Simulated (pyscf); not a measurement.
Thermochemistry of product channels of HO–Zr(OH)(Cl)–Cl + H atom (H•) on the doublet surface, in kcal/mol, from ωB97M-D3(BJ)/def2-TZVP energies (ideal gas, 1 atm, RRHO with modes under 100 cm⁻¹ raised to 100, one conformer, R ln 2 for rigid chiral ones). PySCF, gas phase, ωB97X-D3(BJ)/def2-SVP geometries.

```
products                                                        ΔE  ΔH(298 K)  ΔG(600 K)   ΔG(900 K)
------------------------------------------------------  ----------  ---------  ---------  ----------
O atom (O) [triplet] + [HO–Zr(Cl)–Cl]• + hydrogen (H₂)  (withheld)     +122.1     +102.4       +93.1
HO–ZrH(OH)–Cl + Cl atom (Cl•)                                +41.3      +43.6      +41.7       +41.2
[O–Zr(OH)(Cl)–Cl]• + hydrogen (H₂)                      (withheld)      +20.9      +18.5  (withheld)
```

**Question.** Some entries are withheld; supply them.

**Answer.** 
- O atom (O) [triplet] + [HO–Zr(Cl)–Cl]• + hydrogen (H₂), ΔE: +123.2
- [O–Zr(OH)(Cl)–Cl]• + hydrogen (H₂), ΔE: +21.3
- [O–Zr(OH)(Cl)–Cl]• + hydrogen (H₂), ΔG(900 K): +17.6

These are energies of the channels, which say nothing of barriers. Left out: orbital degeneracy and the spin-orbit lowering of Cl, O. Open-shell species with a d-block atom are single-reference here; other states, and whether the spin sits on metal or ligand, were not checked. Elements past Kr carry the def2 core potentials, without spin-orbit coupling.
